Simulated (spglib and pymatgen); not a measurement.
PbCClO$_{2}$ structure problem

```
CELL_PARAMETERS angstrom
      3.01699    -2.98488     0.00000
      3.01699     2.98488     0.00000
     -0.81999     0.00000     9.48190
ATOMIC_POSITIONS crystal
  Pb 0.77150 0.77150 0.22285
  Pb 0.22850 0.22850 0.77715
  C  0.63042 0.36958 0.50000
  C  0.36958 0.63042 0.50000
  Cl 0.72708 0.72708 0.88376
  Cl 0.27292 0.27292 0.11624
  O  0.32885 0.78587 0.39053
  O  0.67115 0.21413 0.60947
  O  0.21413 0.67115 0.60947
  O  0.78587 0.32885 0.39053
```

### Question
Compute the reciprocal basis b1, b2, b3 (a_i·b_j = 2π δ_ij).

### Answer
rows in 1/Å:
```
 1.0413  -1.0525   0.0901
 1.0413   1.0525   0.0901
 0.0000   0.0000   0.6627
```

Zone volume 1.452 Å⁻³.

### Question
How many irreducible k-points remain of a Γ-centred 5×5×3 mesh, with time reversal?

### Answer
24 of 75.

The structure is the DFT-relaxed one (GGA, GGA+U or r2SCAN) of Materials Project entry mp-552056. Analysis: spglib and pymatgen, 0.01 Å.
